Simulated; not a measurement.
Input and output of a self-consistent single point for BaF₂ (I4mm, 3 atoms in the cell) (unnamed code).

Computed with PBE, PAW files (plane waves; the unnamed code).

The change in words: lattice scaled by 0.98; kpoints.mp_grid.grid: 7 7 7 → 11 11 11. Reference geometry:
```
CELL_PARAMETERS angstrom
      0.00000     3.09070     3.09070
      3.09070     0.00000     3.09070
      3.09070     3.09070     0.00000
ATOMIC_POSITIONS crystal
  Ba 0.00809 0.00809 0.99191
  F  0.25000 0.25000 0.25000
  F  0.75000 0.75000 0.75000
```

Reference input (self-consistent single point, DFT, PBE, plane waves, PAW files): basis.ecutwfc = 30.9 Ry; kpoints.mp_grid.grid = 7 7 7; hamiltonian.xc = pbe; hamiltonian.pseudopotentials = {kind: paw} (the program's default PAW files); scf.occupations.method = fermi_dirac; scf.occupations.width = 0.0007 Ry. This run's input differs from it in these lines:

Input for the unnamed code:
```diff
@@ -3,9 +3,9 @@
   lattice:
-    - [0.000000, 3.090700, 3.090700]
-    - [3.090700, 0.000000, 3.090700]
-    - [3.090700, 3.090700, 0.000000]
+    - [0.000000, 3.028886, 3.028886]
+    - [3.028886, 0.000000, 3.028886]
+    - [3.028886, 3.028886, 0.000000]
   atoms:
-    - { symbol: Ba, position_ang: [-0.000000, -0.000000, 0.050001] }
-    - { symbol: F, position_ang: [1.545350, 1.545350, 1.545350] }
-    - { symbol: F, position_ang: [4.636050, 4.636050, 4.636050] }
+    - { symbol: Ba, position_ang: [-0.000000, -0.000000, 0.049001] }
+    - { symbol: F, position_ang: [1.514443, 1.514443, 1.514443] }
+    - { symbol: F, position_ang: [4.543329, 4.543329, 4.543329] }
 basis:
@@ -13,3 +13,3 @@
 kpoints:
-  mp_grid: { grid: [7, 7, 7] }
+  mp_grid: { grid: [11, 11, 11] }
 hamiltonian:
```

Log, with long lists cut:

```
SCF iter   1: F=—  HF=-7575.203206 eV  |F-HF|=—  |Δ(HF+E_count)|=         —  Δρ=1.42e-1  dr2=9.99e0  ethr=3.10e-3  ⟨swp⟩=9.6  Hψ=15559  notcnv=0
all-band conjugate gradients solve this SCF's bands
preconditioner: auto → none
SCF iter   2: F=—  HF=-7572.503045 eV  |F-HF|=—  |Δ(HF+E_count)|=    2.70e0  Δρ=3.15e-2  dr2=3.45e-1  ethr=3.10e-3  ⟨swp⟩=4.7  Hψ=6797  notcnv=0
SCF iter   3: F=—  HF=-7572.455385 eV  |F-HF|=—  |Δ(HF+E_count)|=   4.77e-2  Δρ=8.31e-3  dr2=3.78e-2  ethr=1.44e-3  ⟨swp⟩=2.1  Hψ=3501  notcnv=0
SCF iter   4: F=—  HF=-7572.474590 eV  |F-HF|=—  |Δ(HF+E_count)|=   1.92e-2  Δρ=1.33e-3  dr2=1.09e-3  ethr=1.58e-4  ⟨swp⟩=3.7  Hψ=4005  notcnv=0
SCF iter   5: F=—  HF=-7572.475786 eV  |F-HF|=—  |Δ(HF+E_count)|=   1.20e-3  Δρ=1.66e-4  dr2=1.43e-5  ethr=4.56e-6  ⟨swp⟩=3.6  Hψ=4961  notcnv=0
SCF iter   6: F=—  HF=-7572.475862 eV  |F-HF|=—  |Δ(HF+E_count)|=   7.58e-5  Δρ=1.25e-5  dr2=8.05e-8  ethr=4.17e-10  ⟨swp⟩=6.5  Hψ=13962  notcnv=0
SCF iter   7: F=-7572.475862 eV  HF=-7572.475862 eV  |F-HF|=4.73e-9  |Δ(HF+E_count)|=   1.59e-9  Δρ=3.23e-6  dr2=6.90e-9  ethr=3.35e-10  ⟨swp⟩=2.0  Hψ=7536  notcnv=0
SCF 1 converged in 7 iterations: F = -7572.475862 eV  dr2 = 6.90e-9
Free energy (F): -7572.475862 eV
Internal energy: -7572.475862 eV  (E = F + TS)
E sigma→0 (E₀):  -7572.475862 eV
Fermi energy:    7.399495 eV
--- Forces (eV/Å), atoms counted from 1 ---
  atom   1  Ba    -0.00000000     0.00000000    -0.23396948
  atom   2  F      0.00000000    -0.00000000     0.11703323
  atom   3  F     -0.00000000     0.00000000     0.11703323
--- Stress (GPa, compression-positive) ---
        6.247072       0.000000       0.000000
        0.000000       6.247072       0.000000
        0.000000       0.000000       6.195154
  P = ⅓ Tr σ = 6.2298 GPa (62.298 kbar)
  The stress holds the Pulay correction. Without it, at fixed plane waves, as pw.x and ABINIT print it: P = 5.9887 GPa
```

The run converged in 7 iterations. Against the reference run the free energy goes up by 28.4 meV/atom, the pressure goes from 1.87 to 6.23 GPa, the largest force goes from 0.175 to 0.234 eV/Å and the gap on the mesh goes from 6.890 to 7.145 eV.

The starting cell has typed, rounded lattice constants, without a prior relaxation at this level. Its lattice was rescaled by up to half a per cent. One atom was moved a little off its site on purpose. For this run, on top of that: lattice scaled by 0.98. With a pressure of about 6 GPa the cell is away from its equilibrium volume at this level. The unnamed code's pressure includes its estimate of the finite-basis (Pulay) stress.
